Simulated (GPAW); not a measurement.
## Mg/Ag(100): work function by functional and basis

Aim: the work function of both faces of Mg/Ag(100), and its spread over functionals and bases.

Main program and level: GPAW 26.7.0; GPAW, PAW setups; slab in vacuum, relaxation, in the first sound run; inputs show where later runs differ.

**1. The structure**

The cell holds 5 atoms: 4 Ag and 1 Mg. Cell: a = 2.892 Å, b = 2.892 Å, c = 24.334 Å, α = 90.0°, β = 90.0°, γ = 90.0°. Vacuum lies along c.

As a file:

```cif
data_structure
_symmetry_space_group_name_H-M 'P 1'
_symmetry_Int_Tables_number 1
_cell_length_a 2.8921
_cell_length_b 2.8921
_cell_length_c 24.3341
_cell_angle_alpha 90.000
_cell_angle_beta 90.000
_cell_angle_gamma 90.000
_cell_volume 203.53
loop_
_atom_site_label
_atom_site_type_symbol
_atom_site_fract_x
_atom_site_fract_y
_atom_site_fract_z
_atom_site_occupancy
Ag1 Ag 0.50000 0.50000 0.32876 1
Ag2 Ag 0.00000 0.00000 0.41280 1
Ag3 Ag 0.50000 0.50000 0.49683 1
Ag4 Ag 0.00000 0.00000 0.58087 1
Mg5 Mg 0.50000 0.50000 0.67124 1
```

**2. Relaxing the atoms**

Forces are removed first; all later runs use this geometry. The lowest 2 atoms are held at bulk positions and keep their forces.

The input, run.py:

```python
import json
import numpy as np
from ase import Atoms
from ase.constraints import FixAtoms
from ase.optimize import BFGS
from gpaw import GPAW, PW

slab = Atoms(
    ['Ag', 'Ag', 'Ag', 'Ag', 'Mg'],
    positions=[
        [1.44603, 1.44603, 8.00000],
        [0.00000, 0.00000, 10.04500],
        [1.44603, 1.44603, 12.09000],
        [0.00000, 0.00000, 14.13500],
        [1.44603, 1.44603, 16.33409]],
    cell=[[2.89207, 0.0, 0.0], [0.0, 2.89207, 0.0], [0.0, 0.0, 24.33409]],
    pbc=[True, True, False])

slab.calc = GPAW(mode=PW(400), xc='PBE', kpts={'size': (11, 11, 1), 'gamma': True},
                 occupations={'name': 'fermi-dirac', 'width': 0.1}, nbands='200%',
                 convergence={'density': 1e-05}, maxiter=200,
                 poissonsolver={'dipolelayer': 'xy'},
                 symmetry={'tolerance': 1e-3, 'extra_ids': [1, 1, 0, 0, 0]}, txt='slab.txt')
result = {}
slab.set_constraint(FixAtoms([0, 1]))
path = []
opt = BFGS(slab, maxstep=0.2)
opt.attach(lambda: path.append((slab.get_potential_energy(), slab.positions.tolist(), slab.get_forces().tolist())))
result['relaxed'] = bool(opt.run(fmax=0.03, steps=40))
result['path'] = path
energy = slab.get_potential_energy()
fermi = slab.calc.get_fermi_level()
v = slab.calc.get_electrostatic_potential().mean((0, 1)) - fermi
n = slab.calc.get_pseudo_density().mean((0, 1))
L = slab.cell[2, 2]
z = np.arange(len(v)) * L / len(v)
low, high = slab.positions[:, 2].min(), slab.positions[:, 2].max()
below, above = np.interp([low - 5.8, high + 5.8], z, v)
slopes = [np.interp(x, z, np.gradient(v, z)) for x in (low - 5.8, high + 5.8)]
eps = np.array([[slab.calc.get_eigenvalues(k, s) for k in range(len(slab.calc.get_ibz_k_points()))]
                for s in range(slab.calc.get_number_of_spins())]) - fermi
top, bottom = eps[eps < 0].max(), eps[eps > 0].min()
dipole = slab.get_dipole_moment()[2]
print(f'energy {energy:.4f} eV, Fermi level {fermi:.4f} eV, dipole {dipole:.5f} e A')
print(f'potential 5.8 A off the faces, from the Fermi level: lower {below:.4f} eV, upper {above:.4f} eV')
print(f'slope of the potential there: lower {slopes[0]:.5f}, upper {slopes[1]:.5f} eV/A')
print(f'nearest levels on the mesh: {top:.4f} and {bottom:.4f} eV')
print('magnetic moment', round(slab.get_magnetic_moment(), 3))
result.update(energy=energy, fermi=fermi, dipole=dipole, below=below, above=above, slopes=slopes, edges=[top, bottom],
              z=z.tolist(), v=v.tolist(), n=n.tolist(), positions=slab.positions.tolist(),
              forces=slab.get_forces(apply_constraint=False).tolist(), moments=slab.get_magnetic_moments().tolist())
json.dump(result, open('result.json', 'w'))
```

Command:

```sh
$ OMP_NUM_THREADS=1 OPENBLAS_NUM_THREADS=1 python run.py
```

What it wrote:

```text
Step          Energy          fmax
BFGS:    0      -12.145875        0.472293
BFGS:    1      -12.149599        0.439269
BFGS:    2      -12.174060        0.234935
BFGS:    3      -12.174788        0.214343
BFGS:    4      -12.179359        0.054980
BFGS:    5      -12.179688        0.038667
BFGS:    6      -12.179750        0.046277
BFGS:    7      -12.179830        0.051605
BFGS:    8      -12.180039        0.056356
BFGS:    9      -12.180507        0.058441
BFGS:   10      -12.181299        0.048606
BFGS:   11      -12.181589        0.031330
BFGS:   12      -12.181760        0.003203
energy -12.1495 eV, Fermi level 0.9823 eV, dipole 0.01976 e A
potential 5.8 A off the faces, from the Fermi level: lower 4.2756 eV, upper 3.8517 eV
slope of the potential there: lower -0.00022, upper 0.00032 eV/A
nearest levels on the mesh: -0.1085 and 0.0285 eV
magnetic moment 0.0
```

Run time: 29 min. Hardware: 1 thread of Arm Neoverse V1, shared host; peak memory 0.29 GiB.

Step by step:

```csv
step,energy less that of the first step (eV),largest force (eV/Å)
1,0.0000,0.4723
2,-0.0038,0.4393
3,-0.0293,0.2349
4,-0.0300,0.2143
5,-0.0347,0.0550
6,-0.0351,0.0387
7,-0.0352,0.0463
8,-0.0353,0.0516
9,-0.0355,0.0564
10,-0.0360,0.0584
11,-0.0366,0.0486
12,-0.0367,0.0313
13,-0.0368,0.0032
```

The atoms that moved most (Å):

```csv
atom,dx,dy,dz,length
Ag4,0.000,0.000,0.162,0.162
Ag3,0.000,0.000,0.072,0.072
Mg5,0.000,0.000,0.016,0.016
```

Final coordinates:

```
Ag Mg
1.0
     2.89207    0.00000    0.00000
     0.00000    2.89207    0.00000
     0.00000    0.00000   24.33409
Ag Mg
4 1
Cartesian
  1.4460 1.4460 8.0000
  0.0000 0.0000 10.0450
  1.4460 1.4460 12.1618
  0.0000 0.0000 14.2973
  1.4460 1.4460 16.3505
```

This step gave:

```
dipole along the normal                    : 0.01976 e·Å
levels nearest the Fermi level on the mesh : -0.1085, 0.02851 eV from the Fermi level
upper work function                        : 3.852 eV
lower work function                        : 4.276 eV
```

The electrostatic potential energy of an electron (without an applied field's), less the Fermi level, planar mean oscillates, so the rows of the table below give means over windows of 2.13 Å about each position, cut where the curve ends. Its maxima inside the range that stand out by 2 % of the span (Å: eV): 9.0: -0.765, 11.2: -0.337, 13.2: -0.323, 15.3: -1.30. Its minima: 8.0: -17.3, 10.0: -17.6, 12.2: -17.5, 14.3: -17.8, 16.3: -10.8.

Electrostatic potential energy of an electron (without an applied field's), less the Fermi level, planar mean against z; means over each step:

z (Å), electrostatic potential energy of an electron (without an applied field's), less the Fermi level, planar mean (eV) and a bar from the least value:
```
     1.06        4.3 ##############################
     3.19        4.3 ##############################
     5.32        4.2 ##############################
     7.46       -6.1 #####
     9.58       -8.1 
    11.71       -7.8 #
    13.84       -8.0 
    15.97       -5.5 ######
    18.11        2.2 #########################
    20.23        3.8 #############################
    22.36        3.9 #############################
```

The pseudo valence density, planar mean oscillates, so the rows of the table below give means over windows of 2.13 Å about each position, cut where the curve ends. Its maxima inside the range that stand out by 2 % of the span (Å: e/Å³): 7.9: 2.14, 10.1: 2.14, 12.2: 2.24, 14.4: 2.13, 16.4: 1.58. Its minima: 9.1: 0.280, 11.2: 0.242, 13.2: 0.234, 15.6: 0.166.

Pseudo valence density, planar mean against z; means over each step:

```csv
z (Å),"pseudo valence density, planar mean (e/Å³)"
3.19,2.1e-5
5.32,0.00431
7.46,0.851
9.58,0.975
11.71,0.962
13.84,0.951
15.97,0.604
18.11,0.0302
20.23,5.0e-4
22.36,4.5e-6
```

The relaxation lowered the energy of the cell by 0.0368 eV (energies extrapolated to zero smearing; the optimiser's log prints free energies). The largest force left on a free atom is 0.0032 eV/Å.

**3. Plane waves, PBE**

The work function is the vacuum plateau of the electrostatic potential less the Fermi level; a dipole layer lets the two faces have plateaus of their own.

This step: GPAW, PAW setups; slab in vacuum (GPAW 26.7.0).

run.py, as its differences from that of step 2:

```diff
@@ -3,4 +3,2 @@
 from ase import Atoms
-from ase.constraints import FixAtoms
-from ase.optimize import BFGS
 from gpaw import GPAW, PW
@@ -12,5 +10,5 @@
         [0.00000, 0.00000, 10.04500],
-        [1.44603, 1.44603, 12.09000],
-        [0.00000, 0.00000, 14.13500],
-        [1.44603, 1.44603, 16.33409]],
+        [1.44603, 1.44603, 12.16175],
+        [-0.00000, -0.00000, 14.29734],
+        [1.44603, 1.44603, 16.35045]],
     cell=[[2.89207, 0.0, 0.0], [0.0, 2.89207, 0.0], [0.0, 0.0, 24.33409]],
@@ -22,10 +20,4 @@
                  poissonsolver={'dipolelayer': 'xy'},
-                 symmetry={'tolerance': 1e-3, 'extra_ids': [1, 1, 0, 0, 0]}, txt='slab.txt')
+                 symmetry={'tolerance': 1e-3}, txt='slab.txt')
 result = {}
-slab.set_constraint(FixAtoms([0, 1]))
-path = []
-opt = BFGS(slab, maxstep=0.2)
-opt.attach(lambda: path.append((slab.get_potential_energy(), slab.positions.tolist(), slab.get_forces().tolist())))
-result['relaxed'] = bool(opt.run(fmax=0.03, steps=40))
-result['path'] = path
 energy = slab.get_potential_energy()
```

What it wrote:

```text
energy -12.1495 eV, Fermi level 0.9823 eV, dipole 0.01970 e A
potential 5.8 A off the faces, from the Fermi level: lower 4.2757 eV, upper 3.8517 eV
slope of the potential there: lower -0.00021, upper 0.00031 eV/A
nearest levels on the mesh: -0.1086 and 0.0285 eV
magnetic moment 0.0
```

Wall time 2.5 min (1 thread); peak memory 0.28 GiB.

This step gave:

```
dipole along the normal                    : 0.01970 e·Å
levels nearest the Fermi level on the mesh : -0.1086, 0.02851 eV from the Fermi level
```

Electrostatic potential energy of an electron (without an applied field's), less the Fermi level, planar mean against z:

```csv
z (Å),"electrostatic potential energy of an electron (without an applied field's), less the Fermi level, planar mean (eV)"
0.0,4.06
0.5,4.28
1.0,4.28
1.5,4.28
2.0,4.28
2.5,4.28
3.0,4.28
3.5,4.28
4.0,4.27
4.5,4.27
5.0,4.26
5.5,4.21
6.0,4.04
6.5,3.45
7.0,1.23
7.5,-7.23
8.0,-17.3
8.5,-7.44
9.0,-0.814
9.5,-6.57
10.0,-17.3
10.5,-8.74
11.0,-0.575
11.5,-3.90
12.0,-15.9
12.5,-11.9
13.0,-1.40
13.5,-1.92
14.0,-13.2
14.5,-15.6
15.0,-3.83
15.5,-1.65
16.0,-7.23
16.5,-10.0
17.0,-3.18
17.5,0.989
18.0,2.79
18.5,3.48
19.0,3.73
19.5,3.81
20.0,3.84
20.5,3.85
21.0,3.85
21.5,3.85
22.0,3.85
22.5,3.85
23.0,3.85
23.5,3.85
24.0,3.88
```

The pseudo valence density, planar mean oscillates, so the rows of the table below give means over windows of 2.13 Å about each position, cut where the curve ends. Its maxima inside the range that stand out by 2 % of the span (Å: e/Å³): 7.9: 2.14, 10.1: 2.14, 12.2: 2.24, 14.4: 2.13, 16.4: 1.58. Its minima: 9.1: 0.280, 11.2: 0.242, 13.2: 0.234, 15.6: 0.166.

The pseudo valence density, planar mean by z; means over each step:

z (Å), pseudo valence density, planar mean (e/Å³) and a bar:
```
     3.19       0.00 
     5.32       0.00 
     7.46       0.85 ##########################
     9.58       0.97 ##############################
    11.71       0.96 ##############################
    13.84       0.95 #############################
    15.97       0.60 ###################
    18.11       0.03 #
    20.23       0.00 
    22.36       0.00
```

Force by atom:

```csv
atom,x (eV/Å),y (eV/Å),z (eV/Å),size
Ag1,0.0000,0.0000,-0.0921,0.0921
Ag2,0.0000,0.0000,0.0928,0.0928
Ag3,0.0000,0.0000,0.0007,0.0007
Ag4,0.0000,0.0000,-0.0032,0.0032
Mg5,0.0000,0.0000,0.0014,0.0014
```

The potential is flat to 3.1e-4 eV/Å where it is read, so the vacuum is wide enough.

**4. Self-consistent run: xc = "LDA"**

The same geometry under LDA, to see how far the functional moves the levels against the vacuum.

run.py, as its differences from that of step 3:

```diff
@@ -16,3 +16,3 @@
 
-slab.calc = GPAW(mode=PW(400), xc='PBE', kpts={'size': (11, 11, 1), 'gamma': True},
+slab.calc = GPAW(mode=PW(400), xc='LDA', kpts={'size': (11, 11, 1), 'gamma': True},
                  occupations={'name': 'fermi-dirac', 'width': 0.1}, nbands='200%',
```

What it wrote:

```text
energy -16.2819 eV, Fermi level 0.6594 eV, dipole 0.03280 e A
potential 5.8 A off the faces, from the Fermi level: lower 4.6964 eV, upper 3.9890 eV
slope of the potential there: lower -0.00031, upper 0.00028 eV/A
nearest levels on the mesh: -0.1105 and 0.0220 eV
magnetic moment 0.0
```

Run time: 2.5 min. Hardware: 1 thread; peak memory 0.28 GiB.

This step gave:

```
dipole along the normal                    : 0.03280 e·Å
levels nearest the Fermi level on the mesh : -0.1105, 0.02198 eV from the Fermi level
upper work function                        : 3.989 eV
lower work function                        : 4.696 eV
```

The electrostatic potential energy of an electron (without an applied field's), less the Fermi level, planar mean oscillates, so the rows of the table below give means over windows of 2.13 Å about each position, cut where the curve ends. Its maxima inside the range that stand out by 2 % of the span (Å: eV): 9.0: -0.261, 11.2: 0.157, 13.2: 0.158, 15.3: -0.934. Its minima: 8.0: -17.0, 10.0: -17.2, 12.2: -17.2, 14.3: -17.5, 16.3: -10.6.

The electrostatic potential energy of an electron (without an applied field's), less the Fermi level, planar mean by z; means over each step:

```csv
z (Å),"electrostatic potential energy of an electron (without an applied field's), less the Fermi level, planar mean (eV)"
1.06,4.67
3.19,4.70
5.32,4.59
7.46,-5.68
9.58,-7.70
11.71,-7.38
13.84,-7.58
15.97,-5.21
18.11,2.38
20.23,3.97
22.36,3.99
```

The pseudo valence density, planar mean oscillates, so the rows of the table below give means over windows of 2.13 Å about each position, cut where the curve ends. Its maxima inside the range that stand out by 2 % of the span (Å: e/Å³): 7.9: 2.14, 10.1: 2.13, 12.2: 2.23, 14.4: 2.12, 16.4: 1.58. Its minima: 9.1: 0.282, 11.2: 0.244, 13.2: 0.237, 15.6: 0.167.

Pseudo valence density, planar mean against z; means over each step:

```csv
z (Å),"pseudo valence density, planar mean (e/Å³)"
3.19,1.7e-5
5.32,0.00427
7.46,0.851
9.58,0.975
11.71,0.962
13.84,0.951
15.97,0.604
18.11,0.0300
20.23,5.1e-4
22.36,4.3e-6
```

Force by atom:

```csv
atom,x (eV/Å),y (eV/Å),z (eV/Å),size
Ag1,0.000,0.000,0.531,0.531
Ag2,0.000,0.000,0.047,0.047
Ag3,0.000,0.000,-0.019,0.019
Ag4,0.000,0.000,-0.185,0.185
Mg5,0.000,0.000,-0.374,0.374
```

The upper face's work function is 3.989 eV, against 3.852 eV in the first plane-wave PBE run at this geometry.

**5. OptPBE vdW: xc = "optPBE-vdW"**

The same geometry under optPBE-vdW, to see how far the functional moves the levels against the vacuum (the van der Waals functionals take revPBE setups).

run.py, as its differences from that of step 4:

```diff
@@ -16,3 +16,3 @@
 
-slab.calc = GPAW(mode=PW(400), xc='LDA', kpts={'size': (11, 11, 1), 'gamma': True},
+slab.calc = GPAW(mode=PW(400), xc='optPBE-vdW', kpts={'size': (11, 11, 1), 'gamma': True},
                  occupations={'name': 'fermi-dirac', 'width': 0.1}, nbands='200%',
```

What it wrote:

```text
energy -75.9072 eV, Fermi level 0.9329 eV, dipole 0.02344 e A
potential 5.8 A off the faces, from the Fermi level: lower 4.4595 eV, upper 3.9546 eV
slope of the potential there: lower -0.00031, upper 0.00056 eV/A
nearest levels on the mesh: -0.1018 and 0.0423 eV
magnetic moment 0.0
```

Wall time 2.9 min (1 thread); peak memory 0.41 GiB.

This step gave:

| Item | Value |
| --- | --- |
| dipole along the normal | 0.02344 e·Å |
| levels nearest the Fermi level on the mesh | -0.1018, 0.04227 eV from the Fermi level |
| upper work function | 3.955 eV |
| lower work function | 4.460 eV |

The upper face's work function is 3.955 eV, against 3.852 eV in the first plane-wave PBE run at this geometry.

**6. Self-consistent run: xc = "RPBE"**

The same geometry under RPBE, to see how far the functional moves the levels against the vacuum.

run.py, as its differences from that of step 5:

```diff
@@ -16,3 +16,3 @@
 
-slab.calc = GPAW(mode=PW(400), xc='optPBE-vdW', kpts={'size': (11, 11, 1), 'gamma': True},
+slab.calc = GPAW(mode=PW(400), xc='RPBE', kpts={'size': (11, 11, 1), 'gamma': True},
                  occupations={'name': 'fermi-dirac', 'width': 0.1}, nbands='200%',
```

What it wrote:

```text
energy -9.9741 eV, Fermi level 1.1212 eV, dipole 0.01357 e A
potential 5.8 A off the faces, from the Fermi level: lower 4.0748 eV, upper 3.7835 eV
slope of the potential there: lower -0.00018, upper 0.00035 eV/A
nearest levels on the mesh: -0.1043 and 0.0342 eV
magnetic moment 0.0
```

It took 2.7 min on 1 thread; peak memory 0.28 GiB.

This step gave:

```yaml
dipole_along_the_normal: 0.01357 e·Å
levels_nearest_the_fermi_level_on_the_mesh: -0.1043, 0.03415 eV from the Fermi level
upper_work_function: 3.783 eV
lower_work_function: 4.075 eV
```

Table of electrostatic potential energy of an electron (without an applied field's), less the Fermi level, planar mean by z:

```csv
z (Å),"electrostatic potential energy of an electron (without an applied field's), less the Fermi level, planar mean (eV)"
0.0,3.93
0.5,4.07
1.0,4.07
1.5,4.08
2.0,4.07
2.5,4.07
3.0,4.07
3.5,4.07
4.0,4.07
4.5,4.07
5.0,4.05
5.5,4.00
6.0,3.83
6.5,3.24
7.0,1.03
7.5,-7.39
8.0,-17.4
8.5,-7.60
9.0,-0.993
9.5,-6.72
10.0,-17.4
10.5,-8.89
11.0,-0.749
11.5,-4.06
12.0,-16.0
12.5,-12.0
13.0,-1.57
13.5,-2.09
14.0,-13.3
14.5,-15.7
15.0,-3.97
15.5,-1.80
16.0,-7.36
16.5,-10.2
17.0,-3.28
17.5,0.910
18.0,2.72
18.5,3.41
19.0,3.66
19.5,3.74
20.0,3.77
20.5,3.78
21.0,3.78
21.5,3.78
22.0,3.78
22.5,3.78
23.0,3.78
23.5,3.78
24.0,3.80
```

The upper face's work function is 3.783 eV, against 3.852 eV in the first plane-wave PBE run at this geometry.

[end of part 1 of 2]

[Logs are printed without paths, hosts, clocks, repeated set-up lines and the standing remarks that a program may print on its own settings, such as how far it seeks lower states.]

[Hosts, paths, dates, database ids (printed as entryN), source tags and the programs' standing remarks are cut or masked in the printed files.]
